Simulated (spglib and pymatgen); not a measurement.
Space group P6₃/mmc (No. 194); a = b = 3.7296 Å, c = 11.9455 Å, α = β = 90.00°, γ = 120.00°

| atom | site | symmetry | x | y | z |
|---|---|---|---|---|---|
| Pr | 2a | -3m. | 0.0000 | 0.0000 | 0.0000 |
| Nd | 2c | -6m2 | 0.3333 | 0.6667 | 0.2500 |

In the conventional cell, repeated periodically, the Pr atom at (0.0000, 0.0000, 0.0000) of the first cell is replaced by Sc; no atom relaxes.

Problem. What space group results, and how do the sites split?

Solution. Trigonal, point group -3m (order 12, from 24), Pearson symbol hP4. (No energy is implied.) Sites in one of the equivalent settings:

Space group P-3m1 (No. 164); a = 3.730 Å, b = 3.730 Å, c = 11.945 Å, α = 90.00°, β = 90.00°, γ = 120.00°

```tsv
atom	site	symmetry	x	y	z
Pr	1b	-3m.	0.0000	0.0000	0.5000
Sc	1a	-3m.	0.0000	0.0000	0.0000
Nd	2d	3m.	0.3333	0.6667	0.2500
```

Coordinates from mp-1219716 of the Materials Project (computed, not measured). Worked out with spglib and pymatgen to 0.01 Å.
